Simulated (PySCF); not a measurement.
C₂H₃BF₂O, SMILES B1(OC[C@H]1F)F. Atoms are numbered in the order given.

```xyz
9

F      1.9990    -0.2662     0.3654
B      0.7274    -0.3159     0.0358
O     -0.0651    -1.4200     0.0551
C     -1.2355    -0.6164    -0.3197
C     -0.4144     0.6818    -0.4755
F     -0.7990     1.7213     0.3443
H     -1.7044    -1.0240    -1.2279
H     -1.9600    -0.5693     0.5068
H     -0.3526     1.0442    -1.5149
```
Charge 0, spin multiplicity 1.

Coordinates come from a B3LYP-D3(BJ)/def2-SVP optimisation. The structure was generated by enumeration; whether it is a known compound was not checked.

Calculation: PySCF with PBE/def2-TZVP.

Atomic charges (e):

| atom | meta-Löwdin | Mulliken |
|---|---|---|
| F1 | -0.25 | -0.20 |
| B2 | 0.50 | 0.36 |
| O3 | -0.36 | -0.22 |
| C4 | -0.01 | -0.02 |
| C5 | 0.03 | -0.03 |
| F6 | -0.29 | -0.19 |
| H7 | 0.12 | 0.11 |
| H8 | 0.13 | 0.12 |
| H9 | 0.13 | 0.09 |

Computed Mayer and Wiberg (Löwdin basis) orders of the bonds:
```json
[
 {"bond": "F1–B2", "Mayer": "1.24", "Wiberg": "2.14"},
 {"bond": "B2–O3", "Mayer": "1.35", "Wiberg": "1.87"},
 {"bond": "O3–C4", "Mayer": "0.96", "Wiberg": "1.24"},
 {"bond": "B2–C5", "Mayer": "0.97", "Wiberg": "1.09"},
 {"bond": "C4–C5", "Mayer": "0.97", "Wiberg": "1.14"},
 {"bond": "C5–F6", "Mayer": "1.05", "Wiberg": "1.66"},
 {"bond": "C4–H7", "Mayer": "0.93", "Wiberg": "0.89"},
 {"bond": "C4–H8", "Mayer": "0.94", "Wiberg": "0.88"},
 {"bond": "C5–H9", "Mayer": "0.94", "Wiberg": "0.82"}
]
```
